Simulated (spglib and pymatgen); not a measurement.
The cell below is in an arbitrary setting: basis, origin, orientation and order of atoms are not standard.

```yaml
crystal:
  lattice:
    - [0.00000, 0.00000, 6.45690]
    - [-7.10807, 0.00000, -6.45690]
    - [0.00000, -9.55314, 6.45690]
  atoms:
    - { symbol: S, position: [0.06086, 0.46855, 0.84018] }
    - { symbol: S, position: [0.20948, 0.11356, 0.02440] }
    - { symbol: S, position: [0.69152, 0.74122, 0.52440] }
    - { symbol: S, position: [0.56386, 0.61356, 0.02440] }
    - { symbol: S, position: [0.79090, 0.96855, 0.84018] }
    - { symbol: S, position: [0.93230, 0.61356, 0.65596] }
    - { symbol: S, position: [0.70558, 0.24122, 0.15596] }
    - { symbol: S, position: [0.47854, 0.88623, 0.34018] }
    - { symbol: S, position: [0.57792, 0.11356, 0.65596] }
    - { symbol: S, position: [0.20858, 0.38623, 0.34018] }
    - { symbol: S, position: [0.33714, 0.24122, 0.52440] }
    - { symbol: S, position: [0.05996, 0.74122, 0.15596] }
    - { symbol: Sc, position: [0.13472, 0.42739, 0.59018] }
    - { symbol: Sc, position: [0.63472, 0.92739, 0.09018] }
    - { symbol: Sc, position: [0.63472, 0.42739, 0.09018] }
    - { symbol: Sc, position: [0.13472, 0.92739, 0.59018] }
    - { symbol: Sm, position: [0.32358, 0.32868, 0.84018] }
    - { symbol: Sm, position: [0.02100, 0.02610, 0.34018] }
    - { symbol: Sm, position: [0.24844, 0.82868, 0.84018] }
    - { symbol: Sm, position: [0.94586, 0.52610, 0.34018] }
```

**Question.** Determine the space group and list the independent atoms.

**Answer.** Orthorhombic, point group mmm, Pearson symbol oP20; the primitive cell holds 20 atoms. Sites, in one of the equivalent choices of origin:

Space group Pnma (No. 62); a = 7.108 Å, b = 9.553 Å, c = 6.457 Å, α = β = γ = 90.00°

| atom | site | symmetry | x | y | z |
|---|---|---|---|---|---|
| Sm | 4c | .m. | 0.0987 | 0.2500 | 0.0376 |
| Sc | 4b | -1 | 0.0000 | 0.0000 | 0.5000 |
| S | 8d | 1 | 0.3138 | 0.0658 | 0.3228 |
| S | 4c | .m. | 0.0412 | 0.7500 | 0.3650 |

Structure: Materials Project mp-1188840, relaxed with DFT. Worked out with spglib and pymatgen to 0.01 Å.
